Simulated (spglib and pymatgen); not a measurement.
**KTi₂F₇: a form to analyse**

KTi2F7: orthorhombic, a = 6.4735 Å, b = 10.4699 Å, c = 4.0006 Å, α = 90.00°, β = 90.00°, γ = 90.00°.

**Question.** Compute d for (-1 2 1) and (0 3 -1) and their interplanar angle.

**Answer.** d(-1 2 1) = 2.853 Å, d(0 3 -1) = 2.630 Å, angle between normals 93.3°; both lie in the zone [-5 -1 -3].

**Question.** Give the spacings of the planes (232) and (2 -1 1) and the angle between them.

**Answer.** d(232) = 1.529 Å, d(2 -1 1) = 2.447 Å, angle between normals 43.7°; both lie in the zone [5 2 -8].

**Question.** Compute d for (103) and (1 2 -2) and their interplanar angle.

**Answer.** d(103) = 1.306 Å, d(1 2 -2) = 1.795 Å, angle between normals 145.4°; both lie in the zone [-6 5 2].

The structure is the DFT-relaxed one (GGA, GGA+U or r2SCAN) of Materials Project entry mp-976271. (spglib and pymatgen; tolerance 0.01 Å.)
